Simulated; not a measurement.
**A series of runs on a sheet of SnTe (4 atoms in the cell)**

```xyz
4
Lattice="4.2833 0.0000 0.0000 -2.1417 3.7095 0.0000 0.0000 0.0000 19.4906" Properties=species:S:1:pos:R:3 pbc="T T T"
Sn     2.1744     1.2206     8.2951
Sn     2.1356     1.2455    11.2007
Te    -0.0331     2.4651     7.0048
Te     0.0064     2.4877    12.4806
```

Base run A: the program with PBEsol, default PAW files made with PBE, self-consistent single point.

Its settings: kpoints.mp_grid.grid = 7 7 1; hamiltonian.xc = pbesol; hamiltonian.pseudopotentials = {kind: paw} (the program's default PAW files); scf.occupations.method = cold; scf.occupations.width = 0.272 eV.

The starting cell was generated: these elements placed on a structure prototype, without a prior relaxation; it need not be a known phase or ordering of this composition. Its atoms were displaced at random. In the base run, forces exceed 1 eV/Å.

Absolute energies have different zeros for different potentials, functionals, Hubbard and dispersion terms and are not compared across them.

Runs:
- B: hamiltonian.xc: pbesol → lda [LDA (PW92)]
- C: hamiltonian.xc: pbesol → pbe [PBE]
- D: hamiltonian.xc: pbesol → rpbe [RPBE]
- E: hamiltonian.xc: pbesol → revpbe [revPBE]
- F: hamiltonian.xc: pbesol → blyp [BLYP]
- G: hamiltonian.xc: pbesol → r2scan [r2SCAN]

### Question
What does run F change against A?

### Answer
The largest force goes from 1.565 to 2.268 eV/Å.

### Question
What does run B change against A?

### Answer
The largest force goes from 1.565 to 1.393 eV/Å.

### Question
What does run E change against A?

### Answer
The largest force goes from 1.565 to 2.007 eV/Å.

| run | largest force (eV/Å) |
|---|---|
| A | 1.565 |
| B | 1.393 |
| C | 1.873 |
| D | 2.055 |
| E | 2.007 |
| F | 2.268 |
| G | 1.802 |

Keys are those of the program.
